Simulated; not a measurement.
Gas-phase reaction in SMILES: CCCF → C([CH2])C + F atom (the C-F bond breaks)

Wanted: bond dissociation energy (electronic), in kcal/mol. Terms: frozen cores in correlated levels; no dispersion term unless named; 6-31G* and kin with 6d, 5d where marked; non-relativistic; open shells spin-unrestricted; spin-orbit terms left out. Basis-set limits of correlation are two-point, X^-3; Hartree-Fock from the larger set. [CCSD(T)-MP2]/basis is that difference in the basis named. Ab initio and DFT rows: single points at B3LYP-D3(BJ) geometries.

```csv
species,coefficient,"E at B3LYP/6-31G*, Eh","E at PBE/def2-TZVPD, Eh"
CCCF,-1,-218.37075,-218.19593
[CH2]CC,+1,-118.47096,-118.33393
F atom,+1,-99.71553,-99.67049
```

Coupled cluster is a level with limits of its own, used here on species with T1 under 0.025 (0.045 for open shells) and stable references: RI-MP2/CBS(cc-pVTZ,cc-pVQZ)+[CCSD(T)-MP2]/cc-pVTZ. Value to compare with, RI-MP2/CBS(cc-pVTZ,cc-pVQZ)+[CCSD(T)-MP2]/cc-pVTZ: 118.4 kcal/mol. 1 Eh = 627.5095 kcal/mol.

Question: Work the quantity out at each level, and compare with RI-MP2/CBS(cc-pVTZ,cc-pVQZ)+[CCSD(T)-MP2]/cc-pVTZ.

Answer: 
- B3LYP/6-31G*: the sum of coefficient times E is 0.18426 Eh, or 115.62 kcal/mol. Result: 115.6 kcal/mol. Its difference against RI-MP2/CBS(cc-pVTZ,cc-pVQZ)+[CCSD(T)-MP2]/cc-pVTZ is -2.8 kcal/mol.
- PBE/def2-TZVPD: the sum of coefficient times E is 0.19151 Eh, or 120.17 kcal/mol. Result: 120.2 kcal/mol. Its difference against RI-MP2/CBS(cc-pVTZ,cc-pVQZ)+[CCSD(T)-MP2]/cc-pVTZ is 1.8 kcal/mol.
